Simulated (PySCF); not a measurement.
Gas-phase reaction: 3 InH + 2 H + C3H4 (propyne) ⇌ 3 InCH3

Method: PySCF energies plus ideal-gas RRHO corrections (1 bar). † marks an energy on the PBE0/def2-TZVP geometry and frequencies. MP2 freezes the core. Open shells (unrestricted): H (multiplicity 2); the rest are closed-shell singlets. B3LYP is the form with VWN-RPA correlation. In: scalar-relativistic def2 core potential, no spin-orbit coupling. InH, InCH3: computed as isolated molecules; such fragments, hydroxides, amides, oligomers or adducts are transient or little studied in the gas. MP2 isn't extrapolated to the basis-set limit.

B3LYP/def2-TZVP† gives ΔH°(298 K) = -733 kJ.

Problem. What do MP2/def2-TZVPP†, PBE0/def2-SVP†, r2SCAN/def2-TZVP† give?

Solution. MP2/def2-TZVPP†: -759 kJ; PBE0/def2-SVP†: -744 kJ; r2SCAN/def2-TZVP†: -764 kJ. For scale, ΔH°(298 K) is -733 kJ at this level, -750 kJ at ωB97M-V/def2-TZVP†, and runs from -831 to -587 kJ over the 18 levels computed.
